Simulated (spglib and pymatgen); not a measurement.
# Hf₉Re₄Si structure problem

Space group P6₃/mmc (No. 194); a = b = 8.5349 Å, c = 8.6266 Å, α = β = 90.00°, γ = 120.00°

| atom | site | symmetry | x | y | z |
|---|---|---|---|---|---|
| Hf | 12k | .m. | 0.1944 | 0.3888 | 0.0485 |
| Hf | 6h | mm2 | 0.5404 | 0.0808 | 0.2500 |
| Si | 2c | -6m2 | 0.3333 | 0.6667 | 0.2500 |
| Re | 6h | mm2 | 0.2194 | 0.1097 | 0.2500 |
| Re | 2a | -3m. | 0.0000 | 0.0000 | 0.0000 |

Primitive lattice vectors (Å):
```
 8.5349   0.0000   0.0000
-4.2674   7.3914   0.0000
 0.0000   0.0000   8.6266
```

**Question.** Give the reciprocal lattice vectors (with 2π) and the volume of the Brillouin zone.

**Answer.** rows in 1/Å:
```
0.7362  0.4250  0.0000
0.0000  0.8501  0.0000
0.0000  0.0000  0.7283
```

Zone volume 0.4558 Å⁻³.

**Question.** How many irreducible k-points remain of a Γ-centred 4×4×4 mesh, with time reversal?

**Answer.** 12 of 64.

**Question.** Give a standard band path and its points in this reciprocal basis.

**Answer.** This is not unique; one that fits is the path of Hinuma et al. (seekpath, lattice type hP2): Γ–M, M–K, K–Γ, Γ–A, A–L, L–H, H–A, L–M, H–K.

```tsv
point	k1	k2	k3
Γ	0.0000	0.0000	0.0000
M	0.5000	0.0000	0.0000
K	0.3333	0.3333	0.0000
A	0.0000	0.0000	0.5000
L	0.5000	0.0000	0.5000
H	0.3333	0.3333	0.5000
```

Coordinates from mp-1193862 of the Materials Project (computed, not measured). Analysis: spglib and pymatgen, 0.01 Å.
